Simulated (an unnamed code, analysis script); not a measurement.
# Easy axis and orbital moments of Ba2CoWO6

Wanted: the easy axis, the anisotropy energy and the orbital moments of Ba2CoWO6, with the cost of each level.

Method: PBE with U = 3.5 eV on Co d, PAW set soft_2, in the unnamed code.

## Step 1: Starting point

The structure is orthorhombic, space group Immm (No. 71). The conventional cell has a = 5.824 Å, b = 5.833 Å, c = 8.221 Å, α = 90.00°, β = 90.00°, γ = 90.00°. Nearest to Ba lie 12 O at 2.91 to 2.92 Å. Nearest to Co lie 6 O at 2.15 to 2.16 Å. W has 6 O at 1.96 Å nearest. Nearest to O lie 1 W at 1.96 Å and 1 Co at 2.15 Å and 4 Ba at 2.91 to 2.92 Å. O has 1 W at 1.96 Å and 1 Co at 2.16 Å and 4 Ba at 2.91 Å nearest. Farther neighbours and most contacts between anions are not listed.

The cell comes from the Materials Project, a database of computed structures, and the real compound, where it exists, may take another one.

## Step 2: Starting state

The work starts on two spin channels, which tell the size of the moments.

Input file input.yaml:

```yaml
crystal:
  lattice:
    - [-2.9119557549, 2.9163781909, 4.1103831937]
    - [2.9119557549, -2.9163781909, 4.1103831937]
    - [2.9119557549, 2.9163781909, -4.1103831937]
  atoms:
    - { symbol: Ba, position: [0.7505065, 0.7505065, 0.0] }
    - { symbol: Ba, position: [0.2494935, 0.2494935, 0.0] }
    - { symbol: Co, position: [0.0, 0.5, 0.5], spin: 3.0 }
    - { symbol: W, position: [0.5, 0.0, 0.5] }
    - { symbol: O, position: [0.26112175, 0.76112175, 0.5] }
    - { symbol: O, position: [0.7379745, 0.23798, 0.9759545] }
    - { symbol: O, position: [0.2620255, 0.23798, 0.5000055] }
    - { symbol: O, position: [0.7379745, 0.76202, 0.4999945] }
    - { symbol: O, position: [0.2620255, 0.76202, 0.0240455] }
    - { symbol: O, position: [0.73887825, 0.23887825, 0.5] }
magnetization:
  spin_polarized: true
kpoints:
  mp_grid: { grid: [4, 4, 4] }
hamiltonian:
  xc: pbe
  hubbard: { sites: [{ species: Co, l: d, u_eff: 3.5 }] }
scf:
  occupations: { method: fermi_dirac, width: 0.05 }
  max_iter: 120
  convergence: { dr2_threshold: 1.0e-08 }
output:
  write_density: true
  write_potential: true
  elf: true
  volumetric_format: npy
```

Started as:

```sh
dft run input.yaml --threads 2 --pin off --max-ram 4096MiB --backend cpu --events-out ev --progress --plain --runs-dir out
```

Numbers of over 12 decimals in the logs are rounded to 6 here.

Output:

```text
Ba: projections on atomic orbitals take those of the free atom [Kr 4d10] 5s2 5p6 6s2, of charge +0.00 (hamiltonian.pseudopotentials.projection_atoms); the dataset's partial waves leave at most 9.7e-6 of an orbital's norm unspanned inside its sphere
Co: projections on atomic orbitals take those of the free atom [Ne] 3s2 3p6 3d7 4s2, of charge +0.00 (hamiltonian.pseudopotentials.projection_atoms); the dataset's partial waves leave at most 1.4e-6 of an orbital's norm unspanned inside its sphere
W: projections on atomic orbitals take those of the free atom [Kr 4d10 4f14] 5s2 5p6 5d4 6s2, of charge +0.00 (hamiltonian.pseudopotentials.projection_atoms); the dataset's partial waves leave at most 6.5e-5 of an orbital's norm unspanned inside its sphere
O: projections on atomic orbitals take those of the free atom [He] 2s2 2p4, of charge +0.00 (hamiltonian.pseudopotentials.projection_atoms); the dataset's partial waves leave at most 1.9e-8 of an orbital's norm unspanned inside its sphere
Engine: dft, aarch64-unknown-linux-gnu
Pseudopotentials: kind: paw
Pseudopotential: Ba, paw, valence charge 10, recommended cutoff 420 eV (normal), Ba.paw
Pseudopotential: Co, paw, valence charge 17, recommended cutoff 420 eV (normal), Co.paw
Pseudopotential: W, paw, valence charge 14, recommended cutoff 420 eV (normal), W.paw
Pseudopotential: O, paw, valence charge 6, recommended cutoff 420 eV (normal), O.paw
Functional definition: PBE
  parameter kappa = 0.804
  parameter beta = 0.066725
  exchange = pbe_x(kappa = kappa, mu = beta*pi^2/3)
  correlation = pbe_c(beta = beta)
Crystal: 10 atoms, lattice volume = 139.627 Å³
Basis set: ecut = 420 eV, 2733 PW (Γ)
Bands: 55, of which v1, the nominal top of the filled ones, is band 44 counted from 1 (43 counted from 0)
Symmetry: 8 space group operations
Space group: Immm (ITA 71), of the structure as read, at distance tolerance 5.2e-5 Å
Magnetic group: BNS 71.533 (UNI 631), of the structure as read, at distance tolerance 5.2e-5 Å
k-points: 18 of 64
Non-local potential: Ba, projectors of the file, l = 0: 3, l = 1: 2, l = 2: 2, l = 3: 2
Non-local potential: Co, projectors of the file, l = 0: 3, l = 1: 2, l = 2: 3, l = 3: 1
Non-local potential: W, projectors of the file, l = 0: 3, l = 1: 2, l = 2: 2, l = 3: 1
Non-local potential: O, projectors of the file, l = 0: 2, l = 1: 2, l = 2: 1
PAW form: soft (Blöchl's): semilocal exchange-correlation on the pseudo side does not see the compensation charge
PAW one-centre angular grid: Ba, 194 points (default); XC on 64 Gauss nodes
PAW one-centre angular grid: Co, 590 points (default); XC on 64 Gauss nodes
PAW one-centre angular grid: W, 590 points (default); XC on 64 Gauss nodes
PAW one-centre angular grid: O, 110 points (default); XC on 64 Gauss nodes
Initial density: superposition of atomic densities (chi_scale 0.1, normalization cell, long waves kept (reshape's long-wave potential 0.01 eV rms))
Starting moments: Σ|m| = 3 μB on 1 of 10 sites
Initial wavefunctions: pseudopotential atomic-orbital guess
Functional: x = pbe(κ = 0.804, μ = 0.219515), c = pbe(β = 0.066725)
SCF iter   1: F=—  HF=-30834.355697 eV  |F-HF|=—  |Δ(HF+E_count)|=         —  Δρ=2.24e-1 (↑5.73e-2 ↓2.24e-1)  dr2=1.22e2  dr2_m=1.08e1  M=1.022 μB ∫|m|=1.039 μB  β_m=0.30  ethr=3.10e-3  ⟨swp⟩=11.7  Hψ=10824  notcnv=0
preconditioner: auto → Kerker (q_TF=auto, 2.521 Å⁻¹)  [metal: Δε(μ)=0.038 eV  Ē_g=12.228 eV  σ=0.050 eV  W_gap=0.19  n_scr=26 (ndim 8)  ℏωp=25.7 eV  f_vac=0.000  D(μ)=8.98/eV (n_scr^D=104)]
spin=Collinear: Kerker preconditioning applied to the charge; magnetization (m = ρ↑ − ρ↓) channel mixes plain (no charge-response kernel on spin).
SCF iter   2: F=—  HF=-30825.508757 eV  |F-HF|=—  |Δ(HF+E_count)|=    8.85e0  Δρ=8.24e-2 (↑4.19e-2 ↓8.24e-2)  dr2=1.96e1  dr2_m=1.20e0  M=3.000 μB ∫|m|=3.102 μB  β_m=1.00  ethr=3.10e-3  ⟨swp⟩=4.1  Hψ=5311  notcnv=0  defer=112
SCF iter   3: F=—  HF=-30822.513920 eV  |F-HF|=—  |Δ(HF+E_count)|=    2.99e0  Δρ=2.92e-2 (↑2.92e-2 ↓2.84e-2)  dr2=9.00e0  dr2_m=8.99e-3  M=3.000 μB ∫|m|=3.084 μB  β_m=0.30  ethr=3.10e-3  ⟨swp⟩=3.4  Hψ=4518  notcnv=0  defer=132
SCF iter   4: F=—  HF=-30821.443685 eV  |F-HF|=—  |Δ(HF+E_count)|=    1.07e0  Δρ=2.84e-2 (↑2.00e-2 ↓2.84e-2)  dr2=2.59e0  dr2_m=3.81e-2  M=2.998 μB ∫|m|=3.071 μB  β_m=0.30  ethr=3.10e-3  ⟨swp⟩=4.3  Hψ=5264  notcnv=0  defer=182
SCF iter   5: F=—  HF=-30821.442239 eV  |F-HF|=—  |Δ(HF+E_count)|=   1.45e-3  Δρ=3.23e-2 (↑1.55e-2 ↓3.23e-2)  dr2=2.36e0  dr2_m=1.25e-1  M=3.000 μB ∫|m|=3.240 μB  β_m=1.00  ethr=2.98e-3  ⟨swp⟩=3.6  Hψ=4716  notcnv=0  defer=172
SCF iter   6: F=—  HF=-30821.193704 eV  |F-HF|=—  |Δ(HF+E_count)|=   2.49e-1  Δρ=1.55e-2 (↑1.08e-2 ↓1.55e-2)  dr2=6.65e-1  dr2_m=3.21e-2  M=3.000 μB ∫|m|=3.210 μB  β_m=0.30  ethr=2.71e-3  ⟨swp⟩=3.1  Hψ=3764  notcnv=0  defer=176
SCF iter   7: F=—  HF=-30821.345252 eV  |F-HF|=—  |Δ(HF+E_count)|=   1.52e-1  Δρ=1.30e-2 (↑9.19e-3 ↓1.30e-2)  dr2=4.73e-1  dr2_m=6.38e-2  M=3.000 μB ∫|m|=3.107 μB  β_m=0.30  ethr=7.64e-4  ⟨swp⟩=3.8  Hψ=3809  notcnv=0  defer=177
[...]
spin=Collinear: Resta preconditioning applied to the charge; magnetization (m = ρ↑ − ρ↓) channel mixes plain (no charge-response kernel on spin).
[...]
SCF 2 converged in 8 iterations: F = -30822.101990 eV  dr2 = 2.99e-10
  greatest PAW one-centre occupation: 1.003 electrons in one spin orbital (limit 2), on the Co atom at site 2 (counted from 0), in its partial waves of l = 1
[...]
preconditioner: auto → Resta (q_TF=auto, 2.521 Å⁻¹)  ε∞=5.1  [insulator: Δε(μ)=1.961 eV  Ē_g=13.024 eV  σ=0.050 eV  W_gap=1.00  n_scr=26 (ndim 8)  ℏωp=26.5 eV  f_vac=0.002  D(μ)=0.00/eV (n_scr^D=0)  ε∞_Penn≈5.1]
spin=Collinear: Resta preconditioning applied to the charge; magnetization (m = ρ↑ − ρ↓) channel mixes plain (no charge-response kernel on spin).
SCF iter   2: F=-30822.101990 eV  HF=-30822.101990 eV  |F-HF|=6.55e-11  |Δ(HF+E_count)|=  9.09e-11  Δρ=1.63e-7 (↑1.07e-7 ↓1.63e-7)  dr2=8.09e-11  dr2_m=5.86e-12  M=3.000 μB ∫|m|=3.050 μB  ethr=1.00e-12  ⟨swp⟩=6.5  Hψ=7246  notcnv=0
SCF 3 converged in 2 iterations: F = -30822.101990 eV  dr2 = 8.09e-11
iter 1 solved again at ethr=1.00e-12 eV; its pass at ethr=1.15e-6 eV (dr2=7.98e-11 eV) is discarded
SCF iter   1: F=—  HF=-30822.101990 eV  |F-HF|=—  |Δ(HF+E_count)|=         —  Δρ=1.62e-7 (↑1.06e-7 ↓1.62e-7)  dr2=7.92e-11  dr2_m=5.88e-12  M=3.000 μB ∫|m|=3.050 μB  ethr=1.00e-12  ⟨swp⟩=1.1  Hψ=12140  notcnv=0
spin=Collinear: Resta preconditioning applied to the charge; magnetization (m = ρ↑ − ρ↓) channel mixes plain (no charge-response kernel on spin).
SCF iter   2: F=—  HF=-30822.101990 eV  |F-HF|=—  |Δ(HF+E_count)|=   1.85e-7  Δρ=1.81e-5 (↑1.08e-5 ↓1.81e-5)  dr2=1.15e-6  dr2_m=2.69e-8  M=3.000 μB ∫|m|=3.050 μB  ethr=1.15e-6  ⟨swp⟩=1.0  Hψ=7248  notcnv=0
SCF iter   3: F=-30822.101990 eV  HF=-30822.101990 eV  |F-HF|=1.07e-9  |Δ(HF+E_count)|=   1.85e-7  Δρ=6.57e-7 (↑6.57e-7 ↓5.42e-7)  dr2=1.31e-9  dr2_m=1.31e-10  M=3.000 μB ∫|m|=3.050 μB  ethr=1.15e-11  ⟨swp⟩=3.0  Hψ=7746  notcnv=0
an SCF along what the orbitals of the run's state read of its open shells (or to have them read: on a GPU, or by another smearing), with 4 of the crystal's symmetry operations given up (24 k-points in place of 18), reached no lower state that the run goes on to. This is no proof of a minimum
Symmetry: 2 space group operations
k-points: 36 of 64
iter 1 solved again at ethr=1.00e-12 eV; its pass at ethr=1.15e-6 eV (dr2=1.17e-10 eV) is discarded
SCF iter   1: F=—  HF=-30822.101990 eV  |F-HF|=—  |Δ(HF+E_count)|=         —  Δρ=2.19e-7 (↑1.76e-7 ↓2.19e-7)  dr2=1.18e-10  dr2_m=6.52e-12  M=3.000 μB ∫|m|=3.050 μB  ethr=1.00e-12  ⟨swp⟩=1.3  Hψ=18258  notcnv=0
spin=Collinear: Resta preconditioning applied to the charge; magnetization (m = ρ↑ − ρ↓) channel mixes plain (no charge-response kernel on spin).
SCF iter   2: F=—  HF=-30822.101990 eV  |F-HF|=—  |Δ(HF+E_count)|=   2.67e-7  Δρ=1.72e-5 (↑1.02e-5 ↓1.72e-5)  dr2=1.09e-6  dr2_m=3.07e-8  M=3.000 μB ∫|m|=3.050 μB  ethr=1.15e-6  ⟨swp⟩=1.0  Hψ=10872  notcnv=0
SCF iter   3: F=—  HF=-30822.101990 eV  |F-HF|=—  |Δ(HF+E_count)|=   2.57e-7  Δρ=1.62e-6 (↑1.62e-6 ↓1.40e-6)  dr2=2.18e-8  dr2_m=4.19e-10  M=3.000 μB ∫|m|=3.050 μB  ethr=1.57e-9  ⟨swp⟩=1.7  Hψ=8551  notcnv=0
SCF iter   4: F=-30822.101990 eV  HF=-30822.101990 eV  |F-HF|=7.28e-12  |Δ(HF+E_count)|=   9.85e-9  Δρ=7.71e-8 (↑7.71e-8 ↓6.47e-8)  dr2=1.39e-11  dr2_m=1.30e-12  M=3.000 μB ∫|m|=3.050 μB  ethr=1.15e-11  ⟨swp⟩=1.5  Hψ=8250  notcnv=0
an SCF along what the orbitals of the run's state read of its open shells (or to have them read: on a GPU, or by another smearing), with 6 of the crystal's symmetry operations given up (36 k-points in place of 18), reached no lower state that the run goes on to. This is no proof of a minimum
the search or the solves at the SCF's close seem to have found levels that the self-consistency loop had missed (the run counts 1). By its estimate they hold under 1e-12 electrons; where the run keeps them, the occupations were computed again with them
SCF converged after 2 iterations
Stability not told: the SCF's own minimisation came to no verdict on its close; the lowest value that the minimisation read is 3.7e-2 (residual 5.9e-4): no lower mode is shown, and none is ruled out
Magnetization: 3.0000 μB (45.0000 up, 42.0000 down)
Absolute magnetization: 3.0487 μB (∫|ρ↑−ρ↓|, with the PAW one-centre terms)
Spin contamination: 0.0064 ħ² per cell (⟨S²⟩ above its minimum at these occupations)
Per-site moments (μB) at R_I (Å): [(-0.00120902, 1.200044), (-0.00120902, 1.200044), (2.616780, 0.885481), (0.016241, 0.809131), (0.034330, 0.810052), (0.033834, 0.809131), (0.033834, 0.809131), (0.033834, 0.809131), (0.033834, 0.809131), (0.034330, 0.810052)]
Free energy (F): -30822.101990 eV
Harris-Foulkes:  -30822.101990 eV  (|F-HF|=6.55e-11)
Internal energy: -30822.101990 eV  (E = F + TS)
E sigma→0 (E₀):  -30822.101990 eV
Fermi energy:    11.153011 eV
--- Per-component energies (eV) ---
  E_band       = -573.609917
  E_kinetic    = 2273.115009
  E_local      = -7651.288276  (includes V_loc(G=0)·N_el)
  E_nonlocal   = 863.355529
  E_hartree    = 3063.565512
  E_xc         = -1202.391293
  E_vxc        = -1276.626291  (∫ρ·V_xc dr)
  E_hubbard    = 0.535267  (on-site DFT+U / exact-exchange correction)
  E_vhub       = -11.593582  (the Hubbard potential's part of the band-sum identity)
  E_paw        = -21477.484388  (= ΣΔE_a)
  E_vpaw       = -897.717151  (= ΣTr[D̂ρ^β])
  E_aug_tail   = 0.014258  (compensation charges beyond the density's cutoff)
  E_ewald      = -6691.523608
  E_smearing   = -0.000000  (= −TS)
  E_closure    = 0.000000  (closes the sum)
  Σ components = -30822.101990   (vs F -30822.101990, Δ=0.00e0)
--- Band table (eV; the first three rows and the last of 48) ---
  k-point 0 ↑: bands = [... 40 lower, 9.3900, 9.3984, 9.7287, 9.7362, 9.7464, 13.0461, 13.0982, 13.1040, ... 7 higher]
  k-point 1 ↑: bands = [... 40 lower, 9.1232, 9.4552, 9.5036, 9.5233, 9.7175, 12.9210, 13.3082, 13.3231, ... 7 higher]
  k-point 2 ↑: bands = [... 40 lower, 8.9305, 8.9425, 9.2545, 9.4020, 9.6949, 12.7828, 13.6019, 13.6086, ... 7 higher]
  k-point 23 ↓: bands = [... 40 lower, 9.7282, 9.9949, 12.5251, 13.4232, 13.5552, 13.6269, 13.6301, 13.7971, ... 7 higher]
Occupation matrices written to <dir>
```

Run time: 4 min. Hardware: 2 threads of Arm Neoverse V1, shared host; peak memory 1.7 GiB.

The column dr2 measures how far the density is from self-consistency, as an energy; F and HF (Harris–Foulkes) agree once it is small.

Spin moment in the atom's sphere by atom:

| atom | spin moment in the atom's sphere (μB) |
| --- | --- |
| Ba1 | 0.00 |
| Ba2 | 0.00 |
| Co3 | 2.62 |
| W4 | 0.02 |
| O5 | 0.03 |
| O6 | 0.03 |
| O7 | 0.03 |
| O8 | 0.03 |
| O9 | 0.03 |
| O10 | 0.03 |

Tables count atoms from 1; parts of the log count from 0.

The run ends ferromagnetic, with a net moment of 3 μB a cell. With one Co atom carrying the moment, parallel order of its images is forced by the cell, not found.

Spin density in the ac plane of the conventional cell at fractional y = 0.000, with atoms of Ba and Co and W and O within 0.2 Å of it.

Ten even steps from '_' (0.00 × 1e0 e/Å³) to '@' (7.40 × 1e0 e/Å³), each cell a mean:
```
______________--**..____________
________________________________
________________________________
________________________________
________________________________
________________________________
________________________________
________________________________
________________________________
________________________________
________________________________
________________________________
________________________________
________________________________
________________________________
________________________________
________________________________
________________________________
________________________________
________________________________
______________..::______________
______________++@@..____________
```
Columns run along a (5.8 Å), rows up along c (8.2 Å), edges of the conventional cell, whose origin can differ from the input's. Atoms in or near the plane, at fractional coordinates: Ba at (0.00, 0.75), Ba at (0.00, 0.25), Co at (0.50, 0.00), W at (0.50, 0.50), O at (0.50, 0.26), O at (0.50, 0.74).

Valence density in the ac plane of the conventional cell at fractional y = 0.000, with atoms of Ba and Co and W and O within 0.2 Å of it. It is the smooth field of the valence electrons, not physical close to the nuclei.

Ten steps, logarithmic in the rise over the least value, from '0' (0 e/Å³) to '9' (39 e/Å³), each cell a mean:
```
0000014896200000
0000002443100000
2100000111000011
3220001221000123
2321012453100232
1221013564200232
2321013554100133
2210001232100122
1100001332100001
0000013554200000
0000024555310000
0000014555310000
0000012443100000
2100001222100011
3220002343100123
2321013564200232
1221013564200232
2321002343100132
2210001111000122
1100001221000001
0000003664100000
0000015997200000
```
Columns run along a (5.8 Å), rows up along c (8.2 Å), edges of the conventional cell, whose origin can differ from the input's. Atoms in or near the plane, at fractional coordinates: Ba at (0.00, 0.75), Ba at (0.00, 0.25), Co at (0.50, 0.00), W at (0.50, 0.50), O at (0.50, 0.26), O at (0.50, 0.74).

ELF in the ac plane of the conventional cell at fractional y = 0.000, with atoms of Ba and Co and W and O within 0.2 Å of it. It is the smooth field of the valence electrons, not physical close to the nuclei.

Ten even steps from '0' (0.01) to '9' (0.93), each cell a mean:
```
0000013895200000
3200012333100013
8740001111100268
7883025676301688
1695048878612883
0485158648722871
4784048778611785
9861024665310489
6410012343100036
1000114666210001
0000126426411000
0000126546311000
3100013564100012
8730012343100157
8872036777511588
1695158658722883
0495158758722871
4784037888512785
9862012443200489
6520001111100136
1000013564100001
0000014996100000
```
Columns run along a (5.8 Å), rows up along c (8.2 Å), edges of the conventional cell, whose origin can differ from the input's. Atoms in or near the plane, at fractional coordinates: Ba at (0.00, 0.75), Ba at (0.00, 0.25), Co at (0.50, 0.00), W at (0.50, 0.50), O at (0.50, 0.26), O at (0.50, 0.74).

[end of part 1 of 2]

[Logs and program files are shortened in this print: banners, set-up blocks, solver, clock and traceback lines can be left out without a mark of their own.]

[Logs are printed without paths, hosts, clocks, repeated set-up lines and the standing remarks that a program may print on its own settings, such as how far it seeks lower states.]

[Hosts, paths, dates, database ids (printed as entryN), source tags and the programs' standing remarks are cut or masked in the printed files.]
